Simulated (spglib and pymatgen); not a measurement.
Film: MgPPd5, P4/mmm (No. 123), a = b = 3.9094 Å, c = 6.9214 Å, α = β = γ = 90.00°.

Substrate: CaF2, Fm-3m (No. 225), a = b = c = 5.5160 Å, α = β = γ = 90.00°; face (111).

How well do low-index faces of MgPPd5 match CaF2 (111)? Give a small common cell within about 3 % in length and 1 % in angle.

This is not unique; one that fits is lattice matching after Zur and McGill, cells up to 250 Å², about 3 % in length and 1 % in angle, strain as put on the film; geometry alone, chemistry at the interface ignored.

```csv
film face,film meshes,substrate meshes,area (Å²),side 1 (Å),side 2 (Å),angle (°),strain 1 (%),strain 2 (%)
(001),7,8,105.4,3.90,27.02,90.0,-0.2,-1.3
(100),1,2,26.4,3.90,6.76,90.0,-0.2,-2.4
(110),5,14,184.5,6.76,27.30,90.0,-2.4,-1.2
(101),5,12,158.1,3.90,40.53,90.0,-0.2,+2.0
```

CaF2: Structure: Materials Project mp-2741, relaxed with DFT.

Structure: Materials Project mp-1025261, relaxed with DFT. Analysis: spglib and pymatgen, 0.01 Å.
